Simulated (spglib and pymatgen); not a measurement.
```cif
data_H8K4Mn2O20S4
_chemical_formula_sum 'K4 Mn2 H8 S4 O20'
_space_group_name_H-M_alt 'P-1'
_space_group_IT_number 2
_space_group_name_Hall '-P 1'
_cell_length_a 6.61585
_cell_length_b 7.44207
_cell_length_c 10.84027
_cell_angle_alpha 72.829
_cell_angle_beta 73.845
_cell_angle_gamma 69.792
loop_
_atom_site_label
_atom_site_type_symbol
_atom_site_symmetry_multiplicity
_atom_site_Wyckoff_symbol
_atom_site_fract_x
_atom_site_fract_y
_atom_site_fract_z
_atom_site_occupancy
K1 K 2 i 0.21080 0.25070 0.60000 1
K2 K 2 i 0.73540 0.26560 0.07380 1
Mn1 Mn 2 i 0.24580 0.02720 0.24880 1
H1 H 2 i 0.26910 0.65960 0.35730 1
H2 H 2 i 0.35560 0.68080 0.20230 1
H3 H 2 i 0.35680 0.32280 0.29500 1
H4 H 2 i 0.15910 0.42280 0.21440 1
S1 S 2 i 0.26780 0.22760 0.91540 1
S2 S 2 i 0.74450 0.22450 0.42480 1
O1 O 2 i 0.07370 0.36750 0.86320 1
O2 O 2 i 0.58520 0.66840 0.07240 1
O3 O 2 i 0.18980 0.10620 0.04700 1
O4 O 2 i 0.39350 0.08930 0.82390 1
O5 O 2 i 0.14310 0.65820 0.54380 1
O6 O 2 i 0.53810 0.35080 0.37930 1
O7 O 2 i 0.69030 0.07110 0.54510 1
O8 O 2 i 0.89100 0.12000 0.31760 1
O9 O 2 i 0.22760 0.72840 0.27110 1
O10 O 2 i 0.29100 0.31180 0.22640 1
```

Q: List the strongest reflections for Co Kα radiation (λ = 1.79026 Å).

A: Simulated powder pattern, Co Kα, λ = 1.79026 Å (kinematic, ideal powder, no thermal factors, no anomalous dispersion; the 30 strongest lines at most, above 1 %, up to 2θ = 90°):

```tsv
2θ (°)	d (Å)	I/Imax (%)	hkl
15.10	6.811	47	(010)
18.33	5.621	48	(111)
27.80	3.726	20	(-1 1 1)
28.01	3.698	14	(0 -1 2)
28.59	3.625	57	(121)
30.02	3.456	9.3	(113)
30.48	3.406	32	(020)
32.06	3.241	100	(103)
32.79	3.171	23	(022)
33.19	3.134	9.6	(210)
34.21	3.044	74	(200)
35.24	2.957	26	(1 2 -1)
35.40	2.944	23	(123)
38.16	2.739	55	(-1 0 3)
38.96	2.684	9.6	(220)
39.74	2.634	12	(-1 2 1)
42.46	2.472	19	(131)
46.18	2.282	7.2	(224)
48.27	2.189	9.4	(-2 1 2)
48.30	2.188	12	(-1 2 3)
48.85	2.165	13	(115)
50.87	2.084	8.5	(1 2 -3)
52.78	2.014	9.2	(234)
55.76	1.914	16	(303)
56.96	1.877	8.7	(331)
57.46	1.862	11	(2 -2 2)
57.91	1.849	8.6	(0 -2 4)
59.58	1.802	8.9	(143)
63.86	1.692	8.8	(006)
74.91	1.472	8.9	(246)
```

Coordinates from mp-697984 of the Materials Project (computed, not measured). Analysis: spglib and pymatgen, 0.01 Å.
